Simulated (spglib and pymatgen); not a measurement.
Space group Pnma (No. 62); a = 5.645 Å, b = 7.498 Å, c = 5.210 Å, α = β = γ = 90.00°

```
atom  site  symmetry       x       y       z
----  ----  --------  ------  ------  ------
Er      4c       .m.  0.0727  0.2500  0.9792
V       4b        -1  0.0000  0.0000  0.5000
O       8d         1  0.1884  0.5595  0.1919
O       4c       .m.  0.4518  0.2500  0.1210
```

Q: Compute the powder pattern for Cu Kα radiation (λ = 1.54184 Å).

A: Simulated powder pattern, Cu Kα, λ = 1.54184 Å (kinematic, ideal powder, no thermal factors, no anomalous dispersion; the 30 strongest lines at most, above 1 %, up to 2θ = 90°):

```json
[
 {"2θ (°)": "23.23", "d (Å)": "3.828", "I/Imax (%)": "29", "hkl": "(101)"},
 {"2θ (°)": "23.73", "d (Å)": "3.749", "I/Imax (%)": "20", "hkl": "(020)"},
 {"2θ (°)": "26.13", "d (Å)": "3.410", "I/Imax (%)": "29", "hkl": "(111)"},
 {"2θ (°)": "31.70", "d (Å)": "2.822", "I/Imax (%)": "17", "hkl": "(200)"},
 {"2θ (°)": "33.45", "d (Å)": "2.679", "I/Imax (%)": "100", "hkl": "(121)"},
 {"2θ (°)": "33.94", "d (Å)": "2.642", "I/Imax (%)": "19", "hkl": "(210)"},
 {"2θ (°)": "34.43", "d (Å)": "2.605", "I/Imax (%)": "24", "hkl": "(002)"},
 {"2θ (°)": "39.97", "d (Å)": "2.256", "I/Imax (%)": "5.9", "hkl": "(112)"},
 {"2θ (°)": "39.98", "d (Å)": "2.255", "I/Imax (%)": "6.3", "hkl": "(220)"},
 {"2θ (°)": "42.25", "d (Å)": "2.139", "I/Imax (%)": "13", "hkl": "(022)"},
 {"2θ (°)": "43.23", "d (Å)": "2.093", "I/Imax (%)": "11", "hkl": "(131)"},
 {"2θ (°)": "47.50", "d (Å)": "1.914", "I/Imax (%)": "15", "hkl": "(202)"},
 {"2θ (°)": "48.57", "d (Å)": "1.874", "I/Imax (%)": "14", "hkl": "(040)"},
 {"2θ (°)": "48.66", "d (Å)": "1.871", "I/Imax (%)": "11", "hkl": "(230)"},
 {"2θ (°)": "49.12", "d (Å)": "1.855", "I/Imax (%)": "18", "hkl": "(212)"},
 {"2θ (°)": "53.18", "d (Å)": "1.722", "I/Imax (%)": "24", "hkl": "(311)"},
 {"2θ (°)": "54.51", "d (Å)": "1.684", "I/Imax (%)": "6.5", "hkl": "(141)"},
 {"2θ (°)": "59.17", "d (Å)": "1.561", "I/Imax (%)": "7.3", "hkl": "(240)"},
 {"2θ (°)": "60.89", "d (Å)": "1.521", "I/Imax (%)": "11", "hkl": "(042)"},
 {"2θ (°)": "60.97", "d (Å)": "1.520", "I/Imax (%)": "7.1", "hkl": "(232)"},
 {"2θ (°)": "61.05", "d (Å)": "1.518", "I/Imax (%)": "21", "hkl": "(123)"},
 {"2θ (°)": "64.52", "d (Å)": "1.444", "I/Imax (%)": "12", "hkl": "(331)"},
 {"2θ (°)": "67.54", "d (Å)": "1.387", "I/Imax (%)": "5.0", "hkl": "(410)"},
 {"2θ (°)": "70.29", "d (Å)": "1.339", "I/Imax (%)": "7.3", "hkl": "(242)"},
 {"2θ (°)": "75.58", "d (Å)": "1.258", "I/Imax (%)": "5.8", "hkl": "(313)"},
 {"2θ (°)": "78.06", "d (Å)": "1.224", "I/Imax (%)": "5.9", "hkl": "(412)"},
 {"2θ (°)": "80.92", "d (Å)": "1.188", "I/Imax (%)": "8.3", "hkl": "(161)"},
 {"2θ (°)": "84.73", "d (Å)": "1.144", "I/Imax (%)": "6.4", "hkl": "(351)"},
 {"2θ (°)": "85.42", "d (Å)": "1.137", "I/Imax (%)": "5.0", "hkl": "(333)"},
 {"2θ (°)": "87.84", "d (Å)": "1.111", "I/Imax (%)": "5.8", "hkl": "(432)"}
]
```

The structure is the DFT-relaxed one (GGA, GGA+U or r2SCAN) of Materials Project entry mp-19205. Worked out with spglib and pymatgen to 0.01 Å.
